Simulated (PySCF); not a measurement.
Gas-phase reaction: 2 H3SiCCH + 2 CH2 ⇌ 2 SiH3 + 3 C2H2 (acetylene)

Computed with PySCF and rigid-rotor harmonic-oscillator thermochemistry at 1 bar. † marks an energy on the PBE0/def2-TZVP geometry and frequencies; other levels use their own. MP2 freezes the core. Open shells (unrestricted): CH2 (multiplicity 3), SiH3 (multiplicity 2); the rest are closed-shell singlets. B3LYP is the form with VWN-RPA correlation. MP2 isn't extrapolated to the basis-set limit.

B3LYP/def2-TZVP† gives ΔH°(298 K) = -178 kJ.

Q: What do PBE0/def2-TZVP, MP2/def2-TZVPP†, BLYP/def2-TZVP† give?

A: PBE0/def2-TZVP: -146 kJ; MP2/def2-TZVPP†: -166 kJ; BLYP/def2-TZVP†: -208 kJ. For scale, ΔH°(298 K) is -178 kJ at this level, -159 kJ at ωB97M-V/def2-TZVP†, and runs from -488 to 30 kJ over the 20 levels computed.
